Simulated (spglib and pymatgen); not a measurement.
# Na2Li3CoO4: a form to analyse

An unreduced description of a crystal follows.

```xyz
40
Lattice="1.9054 -10.6718 3.8983 -4.6579 -6.1004 3.0053 3.8327 3.7233 -9.1094" Properties=species:S:1:pos:R:3 pbc="T T T"
Co     0.5726    -0.1478    -1.7258
Co     0.0172    -8.1071    -2.1218
Co    -2.2339    -9.7356     2.3873
Co     4.0596    -8.7248    -2.4278
Li     2.0781    -1.6492    -3.1635
Li     1.2246    -9.9989    -3.3672
Li     1.6733    -2.8154    -6.1582
Li     0.4981    -3.3446    -2.2897
Li     1.6449    -8.7880    -0.2578
Li    -0.8960    -2.5679    -4.1555
Li     1.3348    -5.5818     0.2873
Li     2.8522    -6.8330    -1.1824
Li     0.0932    -4.5108    -5.2844
Li     2.4318    -8.0438    -4.2918
Li    -2.9961    -4.3016     0.3742
Li     3.0673    -3.5921    -4.2924
Na    -1.3732    -2.2379    -0.6488
Na     4.1658    -5.9462    -5.2681
Na     0.6652    -0.4613    -5.1869
Na    -0.2882    -7.6454     1.3103
Na     3.2035    -0.6379    -7.2880
Na    -1.0322    -5.5222    -1.1598
Na     1.5061    -5.6987    -3.2610
Na    -0.0890   -10.8857     0.7185
O      0.5221    -3.7757    -0.3061
O     -0.6240    -4.5001    -3.4398
O      0.4583    -9.8796    -1.4912
O     -1.3137   -11.3390     2.8874
O     -0.3420    -2.6889    -5.9886
O      3.6040    -8.6337    -0.6363
O      3.1960    -9.8089    -3.6542
O      0.0752    -1.4870    -2.9023
O      2.0961    -4.6730    -5.5455
O      0.4728    -8.1981    -3.9133
O      0.8808    -7.0229    -0.8954
O      3.6184    -6.9523    -3.0584
O      1.5578    -9.2162     1.6725
O      2.7953    -1.6599    -5.0081
O      2.5134    -3.4712    -2.4593
O     -2.1834    -6.1077     0.9677
```

### Question
Find the space group, the conventional cell and the occupied Wyckoff positions.

### Answer
Orthorhombic, point group mmm, Pearson symbol oP40; the primitive cell holds 40 atoms. Sites, in one of the equivalent choices of origin:

Space group Pnnm (No. 58); a = 8.048 Å, b = 8.243 Å, c = 6.602 Å, α = β = γ = 90.00°

```tsv
atom	site	symmetry	x	y	z
Na	4g	..m	0.2407	0.2489	0.5000
Na	4f	..2	0.0000	0.5000	0.2442
Li	8h	1	0.4858	0.3504	0.2453
Li	4g	..m	0.2640	0.4071	0.0000
Co	4g	..m	0.2245	0.1176	0.0000
O	4g	..m	0.4378	0.2206	0.0000
O	8h	1	0.1966	0.0153	0.2472
O	4g	..m	0.0460	0.2744	0.0000
```

The structure is the DFT-relaxed one (GGA, GGA+U or r2SCAN) of Materials Project entry mp-504854. Analysis: spglib and pymatgen, 0.01 Å.
